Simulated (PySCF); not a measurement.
Gas-phase reaction: C4H8 (isobutene) ⇌ C4H6 (butadiene) + 2 H

Energies from PySCF (xtb for GFN2), thermal terms from the rigid-rotor harmonic-oscillator model, ideal gas at 1 bar. Table values come from the NASA 1993 polynomials. † marks an energy on the PBE0/def2-TZVP geometry and frequencies; other levels use their own. MP2 and CCSD(T) freeze the core. 6-31G* has spherical d functions here. Open shells (unrestricted): H (multiplicity 2); the rest are closed-shell singlets. GFN2 has no spin-polarisation term. MP2 isn't extrapolated to the basis-set limit; its ΔH°(298 K) is 532.7 kJ in def2-SVP and 545.7 kJ in def2-TZVPP. CCSD(T) isn't extrapolated to the basis-set limit. The harmonic model lacks anharmonicity and excited electronic states, which grow with temperature; levels with a mode under 35 cm⁻¹ are left out. Internal rotation in C4H8 (isobutene), C4H6 (butadiene) is treated as a harmonic vibration of one conformer, which makes the entropy rough.

| level | ΔH°(298 K), kJ | minus table | ΔG°(2500 K), kJ |
|---|---|---|---|
| table | 563.1 | - | -58.2 |
| CCSD(T)/def2-SVP† | 546.5 | -16.6 | -50.0 |
| GFN2-xTB | 668.2 | 105.1 | 78.5 |
| HF/6-31G* | 458.1 | -105.0 | -145.1 |
| HF/def2-TZVP† | 450.6 | -112.5 | -145.9 |
| MP2/def2-SVP† | 532.7 | -30.4 | -63.8 |
| PBE/def2-SVP | 543.6 | -19.5 | -49.5 |
| PBE/def2-TZVP† | 540.3 | -22.8 | -56.2 |
| PBE0/def2-QZVP† | 555.7 | -7.4 | -40.8 |
| PBE0/def2-SVP† | 558.2 | -4.9 | -38.3 |
| LDA/def2-TZVP† | 612.5 | 49.4 | 16.0 |
| ωB97X-V/def2-TZVP† | 571.5 | 8.4 | -25.0 |
